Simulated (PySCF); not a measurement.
isopropyl alcohol (C3H8O), singlet, at a GFN2-xTB geometry; PySCF with CCSD(T)/STO-3G.

Here is a job for PySCF.
```python
from pyscf import gto, scf, cc

mol = gto.Mole()
mol.atom = '''
    O     0.01565662    1.36964409   -0.14121282
    C    -0.00415207    0.04843681    0.36666622
    H     0.87015861    1.76729649    0.05629399
    H     0.00798446    0.08449752    1.47036075
    C    -1.30897925   -0.58995783   -0.09524121
    C     1.20696879   -0.75039397   -0.11491209
    H    -1.32488141   -0.64502285   -1.18041357
    H     1.22241289   -0.77763018   -1.20224457
    H    -2.14808903    0.01795062    0.23068122
    H     2.13254859   -0.29510895    0.23533859
    H    -1.40790462   -1.58940028    0.31842772
    H     1.15949281   -1.76824509    0.26218081
'''
mol.basis = 'sto-3g'
mol.verbose = 4
mol.build()

mf = scf.RHF(mol)
mf.kernel()

mycc = cc.CCSD(mf)
mycc.kernel()
et = mycc.ccsd_t()
print('E(CCSD(T)) = %.10f' % (mycc.e_tot + et))
```

Output, abridged:

```
PySCF version 2.14.0

[INPUT] verbose = 4
[INPUT] num. atoms = 12
[INPUT] num. electrons = 34
[INPUT] charge = 0
[INPUT] spin (= nelec alpha-beta = 2S) = 0
[INPUT] symmetry False subgroup None
[INPUT] Mole.unit = angstrom
[INPUT] Symbol           X                Y                Z      unit          X                Y                Z       unit  Magmom
[...]
nuclear repulsion = 135.119783794151
number of shells = 20
number of NR pGTOs = 84
number of NR cGTOs = 28
basis = sto-3g
ecp = {}

******** <class 'pyscf.scf.hf.RHF'> ********
method = RHF
initial guess = minao
damping factor = 0
level_shift factor = 0
DIIS = <class 'pyscf.scf.diis.CDIIS'>
diis_start_cycle = 1
diis_space = 8
diis_damp = 0
SCF conv_tol = 1e-09
SCF conv_tol_grad = None
SCF max_cycles = 50
direct_scf = True
direct_scf_tol = 1e-13
Set gradient conv threshold to 3.16228e-05
Initial guess from minao.
init E= -191.216433597085
[...]
cycle= 1 E= -190.641630713524  delta_E= 0.575  |g|= 0.436  |ddm|= 3.87
[...]
cycle= 2 E= -190.709702935074  delta_E= -0.0681  |g|= 0.103  |ddm|= 0.707
[...]
cycle= 3 E= -190.713032817383  delta_E= -0.00333  |g|= 0.0211  |ddm|= 0.147
[...]
cycle= 4 E= -190.713253183699  delta_E= -0.00022  |g|= 0.00292  |ddm|= 0.0464
[...]
cycle= 5 E= -190.713257045624  delta_E= -3.86e-06  |g|= 0.0006  |ddm|= 0.00557
[...]
cycle= 6 E= -190.713257278323  delta_E= -2.33e-07  |g|= 8.94e-05  |ddm|= 0.00155
[...]
cycle= 7 E= -190.713257282894  delta_E= -4.57e-09  |g|= 2.28e-05  |ddm|= 0.000194
[...]
cycle= 8 E= -190.713257283203  delta_E= -3.09e-10  |g|= 3.83e-06  |ddm|= 5.4e-05
[...]
Extra cycle  E= -190.713257283212  delta_E= -8.7e-12  |g|= 1.5e-06  |ddm|= 7.21e-06
converged SCF energy = -190.713257283212

******** <class 'pyscf.cc.ccsd.CCSD'> ********
CC2 = 0
CCSD nocc = 17, nmo = 28
max_cycle = 50
direct = 0
conv_tol = 1e-07
conv_tol_normt = 1e-05
diis_space = 6
diis_start_cycle = 0
diis_start_energy_diff = 1e+09
Init t2, MP2 energy = -190.902254659201  E_corr(MP2) -0.188997375989757
Init E_corr(CCSD) = -0.188997375990763
cycle = 1  E_corr(CCSD) = -0.230799440555523  dE = -0.0418020646  norm(t1,t2) = 0.0535371
cycle = 2  E_corr(CCSD) = -0.24363453872376  dE = -0.0128350982  norm(t1,t2) = 0.0190373
cycle = 3  E_corr(CCSD) = -0.25088117880812  dE = -0.00724664008  norm(t1,t2) = 0.0078168
cycle = 4  E_corr(CCSD) = -0.25113530923442  dE = -0.000254130426  norm(t1,t2) = 0.00124231
cycle = 5  E_corr(CCSD) = -0.251127828602  dE = 7.48063242e-06  norm(t1,t2) = 0.000473887
cycle = 6  E_corr(CCSD) = -0.251126170690732  dE = 1.65791127e-06  norm(t1,t2) = 8.27222e-05
cycle = 7  E_corr(CCSD) = -0.251124663698799  dE = 1.50699193e-06  norm(t1,t2) = 3.00611e-05
cycle = 8  E_corr(CCSD) = -0.251124426251615  dE = 2.37447184e-07  norm(t1,t2) = 1.03396e-05
cycle = 9  E_corr(CCSD) = -0.251124346281483  dE = 7.99701322e-08  norm(t1,t2) = 3.1357e-06
CCSD converged
E(CCSD) = -190.9643816294931  E_corr = -0.2511243462814829
CCSD(T) correction = -0.00172038608355817
E(CCSD(T)) = -190.9661020156
```
